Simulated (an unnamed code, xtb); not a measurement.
One start relaxed at several levels (xtb for GFN2-xTB, else the unnamed code in def2-TZVP; the unnamed code runs unrestricted): [silole]+ (intended: bonds 3 C–C, 4 C–H, 2 C–Si, 2 H–Si), bond Si3-H8 stretched by 0.9 A.

```xyz
11

C     -0.8144    -0.9332     0.6173
C     -1.3159     0.1297    -0.0209
Si     0.0930     1.1056    -0.8130
C      1.3069    -0.1631    -0.1191
C      0.6322    -1.0947     0.5632
H     -1.4101    -1.6582     1.1560
H     -2.3717     0.3451    -0.0450
H      0.3687     3.2687     0.0963
H      0.0404     1.1238    -2.2746
H      2.3795    -0.1855    -0.2228
H      1.0916    -1.9376     1.0625
```
Charge +1, spin multiplicity 2.

Bonds are judged by distance (1.2 times the sum of covalent radii, 1.32 for bridging hydrogen, 1.5 where pieces are held stiffly; atoms across a flat four-ring of two O, N, S or halogen bridges, and doubly bridged s-block atoms, are not joined).

The multiplicity alone is fixed; the levels may sit in different spatial states.

| level | first stationary point | lowering from it (kcal/mol) | final structure | point group | C–C bonds (Å) | C–Si bonds (Å) | C–H bonds (Å) | lowest mode (cm⁻¹) | rough cost (core-s, shared machine) |
|---|---|---|---|---|---|---|---|---|---|
| GFN2-xTB | minimum | 0.0 | same bonds | Cs | 1.355 to 1.427 | 1.940 | 1.078 to 1.084 | 231 | - |
| PBE | minimum | 0.0 | same bonds | C2v | 1.400 to 1.426 | 1.898 | 1.093 to 1.094 | 125 | 700 |
| PBE0 | minimum | 0.0 | same bonds | C2v | ___ | ___ | ___ | ___ | 1000 |

Estimate the withheld PBE0 entries.


- PBE0, C–C bonds (Å): 1.390 to 1.416
- PBE0, C–Si bonds (Å): 1.889
- PBE0, C–H bonds (Å): 1.085 to 1.086
- PBE0, lowest mode (cm⁻¹): 150

GFN2-xTB: Another start of this set ends 27.6 kcal/mol lower at this level (bonds 3 C–C, 5 C–H, 2 C–Si, 1 H–Si; Cs).
GFN2-xTB: This xTB method has no spin polarisation; the multiplicity only sets the occupations.
PBE: Another start of this set ends 15.5 kcal/mol lower at this level (bonds 3 C–C, 5 C–H, 2 C–Si, 1 H–Si; Cs).
PBE: At the end point <S²> = 0.76.
PBE0: Another start of this set ends 14.9 kcal/mol lower at this level (bonds 3 C–C, 5 C–H, 2 C–Si, 1 H–Si; Cs).
PBE0: At the end point <S²> = 0.77.
